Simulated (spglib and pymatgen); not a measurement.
The cell below is in an arbitrary setting: basis, origin, orientation and order of atoms are not standard.

```xyz
4
Lattice="2.0558 3.5607 0.0000 -2.0558 3.5607 0.0000 2.0558 3.5607 5.6411" Properties=species:S:1:pos:R:3 pbc="T T T"
Pd     1.2413     5.8387     1.6483
Pd     1.2413     5.8387     4.4688
Sb     1.2413     3.4649     3.0585
Sb    -0.8144     4.6518     0.2380
```

Problem. What is the symmetry of this crystal? Give space group, standard cell and sites.

Solution. Hexagonal, point group 6/mmm, Pearson symbol hP4, NiAs type structure; the primitive cell holds 4 atoms. Sites, in one of the equivalent choices of origin:

Space group P6₃/mmc (No. 194); a = 4.1116 Å, b = 4.1116 Å, c = 5.6411 Å, α = 90.00°, β = 90.00°, γ = 120.00°

| atom | site | symmetry | x | y | z |
|---|---|---|---|---|---|
| Sb | 2c | -6m2 | 0.3333 | 0.6667 | 0.2500 |
| Pd | 2a | -3m. | 0.0000 | 0.0000 | 0.0000 |

Coordinates from mp-1769 of the Materials Project (computed, not measured). By spglib and pymatgen, symprec 0.01 Å.
